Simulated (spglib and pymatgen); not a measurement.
**SmCuO$_{2}$ in R-3m**

```cif
data_Cu3O6Sm3
_chemical_formula_sum 'Sm3 Cu3 O6'
_space_group_name_H-M_alt 'R-3m :H'
_space_group_IT_number 166
_space_group_name_Hall '-R 3 2"'
_cell_length_a 3.66494
_cell_length_b 3.66494
_cell_length_c 17.02082
_cell_angle_alpha 90.000
_cell_angle_beta 90.000
_cell_angle_gamma 120.000
loop_
_atom_site_label
_atom_site_type_symbol
_atom_site_symmetry_multiplicity
_atom_site_Wyckoff_symbol
_atom_site_fract_x
_atom_site_fract_y
_atom_site_fract_z
_atom_site_occupancy
Sm1 Sm 3 b 0.00000 0.00000 0.50000 1
Cu1 Cu 3 a 0.00000 0.00000 0.00000 1
O1 O 6 c 0.00000 0.00000 0.10602 1
```

### Question
Do the factor-group analysis of the Γ-point phonons.

### Answer
Point group -3m, 4 atoms in the primitive cell, 12 modes. Γ = A1g + Eg + 3A2u + 3Eu. Acoustic: A2u + Eu. IR active: 2A2u + 2Eu. Raman active: A1g + Eg. Silent: none. (Labels as in phonopy's character tables, standard setting.)

Coordinates from mp-13695 of the Materials Project (computed, not measured). Analysis: spglib and pymatgen, 0.01 Å.
